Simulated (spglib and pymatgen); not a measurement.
```cif
data_B24Ni80Ta12
_chemical_formula_sum 'Ta12 Ni80 B24'
_space_group_name_H-M_alt 'Fm-3m'
_space_group_IT_number 225
_space_group_name_Hall '-F 4 2 3'
_cell_length_a 10.49242
_cell_length_b 10.49242
_cell_length_c 10.49242
_cell_angle_alpha 90.000
_cell_angle_beta 90.000
_cell_angle_gamma 90.000
loop_
_atom_site_label
_atom_site_type_symbol
_atom_site_symmetry_multiplicity
_atom_site_Wyckoff_symbol
_atom_site_fract_x
_atom_site_fract_y
_atom_site_fract_z
_atom_site_occupancy
Ta1 Ta 4 a 0.00000 0.00000 0.00000 1
Ta2 Ta 8 c 0.25000 0.25000 0.25000 1
Ni1 Ni 32 f 0.38433 0.38433 0.38433 1
Ni2 Ni 48 h 0.00000 0.17182 0.17182 1
B1 B 24 e 0.00000 0.00000 0.26734 1
```

**Question.** Which lines does a powder of this crystal give with Co Kα radiation (λ = 1.79026 Å)?

**Answer.** Simulated powder pattern, Co Kα, λ = 1.79026 Å (kinematic, ideal powder, no thermal factors, no anomalous dispersion; the 30 strongest lines at most, above 1 %, up to 2θ = 90°):

```tsv
2θ (°)	I/Imax (%)	hkl
16.99	12	(111)
19.65	6.1	(200)
27.93	35	(220)
32.87	12	(311)
39.91	1.4	(400)
43.66	1.3	(331)
44.86	35	(420)
49.41	79	(422)
52.63	100	(511)+(333)
57.71	41	(440)
60.62	7.9	(531)
61.58	3.5	(600)+(442)
65.31	17	(620)
68.03	4.3	(533)
68.93	10	(622)
72.46	1.0	(444)
75.07	2.9	(711)+(551)
79.35	13	(642)
81.88	2.4	(553)+(731)
86.08	7.3	(800)
88.58	1.9	(733)
89.42	11	(644)+(820)
```

Structure: Materials Project mp-1194177, relaxed with DFT. By spglib and pymatgen, symprec 0.01 Å.
